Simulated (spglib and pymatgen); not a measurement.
```cif
data_Ba8Cr4O24Ta4
_chemical_formula_sum 'Ba8 Ta4 Cr4 O24'
_space_group_name_H-M_alt 'P63/mmc'
_space_group_IT_number 194
_space_group_name_Hall '-P 6c 2c'
_cell_length_a 5.81949
_cell_length_b 5.81949
_cell_length_c 19.14644
_cell_angle_alpha 90.000
_cell_angle_beta 90.000
_cell_angle_gamma 120.000
loop_
_atom_site_label
_atom_site_type_symbol
_atom_site_symmetry_multiplicity
_atom_site_Wyckoff_symbol
_atom_site_fract_x
_atom_site_fract_y
_atom_site_fract_z
_atom_site_occupancy
Ba1 Ba 2 a 0.00000 0.00000 0.00000 1
Ba2 Ba 2 d 0.66667 0.33333 0.25000 1
Ba3 Ba 4 f 0.33333 0.66667 0.14210 1
Ta1 Ta 4 f 0.66667 0.33333 0.06340 1
Cr1 Cr 4 e 0.00000 0.00000 0.18140 1
O1 O 12 k 0.34140 0.17070 0.12010 1
O2 O 6 h 0.15030 0.30060 0.25000 1
O3 O 6 g 0.50000 0.50000 0.50000 1
```

Q: Decompose the zone-centre vibrations into irreducible representations and say which are IR or Raman active.

A: Point group 6/mmm, 40 atoms in the primitive cell, 120 modes. Γ = 6A1g + 2A2g + 7B1g + B2g + 7E1g + 9E2g + 2A1u + 10A2u + 3B1u + 9B2u + 13E1u + 11E2u. Acoustic: A2u + E1u. IR active: 9A2u + 12E1u. Raman active: 6A1g + 7E1g + 9E2g. Silent: 2A2g + 7B1g + B2g + 2A1u + 3B1u + 9B2u + 11E2u. (Labels as in phonopy's character tables, standard setting.)

The structure is the DFT-relaxed one (GGA, GGA+U or r2SCAN) of Materials Project entry mp-31630. Worked out with spglib and pymatgen to 0.01 Å.
